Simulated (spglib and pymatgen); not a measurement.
Simulated powder pattern, Fe Kα, λ = 1.93735 Å (kinematic, ideal powder, no thermal factors, no anomalous dispersion; the 14 strongest lines at most, above 1 %, up to 2θ = 90°):

| 2θ (°) | I/Imax (%) |
|---|---|
| 30.06 | 51 |
| 43.03 | 100 |
| 53.38 | 41 |
| 62.48 | 34 |
| 70.88 | 22 |
| 78.87 | 38 |

### Question
Which structure gives this pattern?
A. NdAlO3, Pm-3m (No. 221), a = b = c = 3.7353 Å, α = β = γ = 90.00°
B. NdAlO3, R-3c, hexagonal axes (No. 167), a = b = 5.3310 Å, c = 12.8897 Å, α = β = 90.00°, γ = 120.00°
C. Nd2TeO2, I4/mmm (No. 139), a = b = 4.0601 Å, c = 12.9227 Å, α = β = γ = 90.00°
D. RbNdO2, R-3m, hexagonal axes (No. 166), a = b = 3.6439 Å, c = 19.6670 Å, α = β = 90.00°, γ = 120.00°

### Answer
A, NdAlO3, Pm-3m (No. 221), a = b = c = 3.7353 Å, α = β = γ = 90.00°

Other candidates: Nd2TeO2, DFT-relaxed, Materials Project mp-5459; NdAlO3, DFT-relaxed, Materials Project mp-5899; RbNdO2, DFT-relaxed, Materials Project mp-7973.

Coordinates from mp-14254 of the Materials Project (computed, not measured). Worked out with spglib and pymatgen to 0.01 Å.
